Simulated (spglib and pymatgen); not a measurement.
```yaml
crystal:
  lattice:
    - [3.64868, 0.00000, 0.00000]
    - [0.00000, 3.64868, 0.00000]
    - [0.00000, 0.00000, 3.64868]
  atoms:
    - { symbol: Ca, position: [0.00000, 0.00000, 0.00000] }
    - { symbol: Zn, position: [0.50000, 0.50000, 0.50000] }
```

### Question
Convert this structure to an XYZ file.

### Answer

```xyz
2
Lattice="3.6487 0.0000 0.0000 0.0000 3.6487 0.0000 0.0000 0.0000 3.6487" Properties=species:S:1:pos:R:3 pbc="T T T"
Ca     0.0000     0.0000     0.0000
Zn     1.8243     1.8243     1.8243
```

Coordinates from mp-1039147 of the Materials Project (computed, not measured). By spglib and pymatgen, symprec 0.01 Å.
